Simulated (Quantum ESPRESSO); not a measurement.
```
CELL_PARAMETERS angstrom
      0.00000     4.48083     4.48083
      4.48083     0.00000     4.48083
      4.48083     4.48083     0.00000
ATOMIC_POSITIONS crystal
  Cs 0.25000 0.25000 0.25000
  Cs 0.75000 0.75000 0.75000
  Li 0.50000 0.50000 0.50000
  Y  0.00000 0.00000 0.00000
  F  0.24672 0.24672 0.75328
  F  0.75328 0.75328 0.24672
  F  0.75328 0.24672 0.24672
  F  0.24672 0.75328 0.75328
  F  0.24672 0.75328 0.24672
  F  0.75328 0.24672 0.75328
```
Geometry: a computed entry of the Materials Project; it was not checked against measured cells. It is Cs2LiYF6 in Fm-3m; whether this form has been observed was not checked. Stability against distortions was not tested. Forces on the atoms reach 0.13 eV/Å at this level. The run has no spin polarisation.

A lattice sum over point charges, one formal value an element (Cs +1, Li +1, Y +3, F -1), with no Sternheimer factor, costs far less than a self-consistent run. Taken along the main axis of each site's self-consistent tensor, it gives:

| site | V along that axis, point charges (a.u.) |
|---|---|
| F (atoms 5, 6, 7, 8, 9, 10) | 0.073 |

Q: How do the values of a PBE PAW density (pw.x of a modified build of Quantum ESPRESSO, JTH datasets) with the all-electron reconstruction of Petrilli and co-workers compare?

A: 
```
site  Vzz, PAW (a.u.)  PAW over point charges
----  ---------------  ----------------------
F               0.259                     3.6
```
  Cores are frozen. Against all-electron runs on small test molecules, this scheme's |Vzz| missed by −6 to +4 % (−29 % in KF) on F.
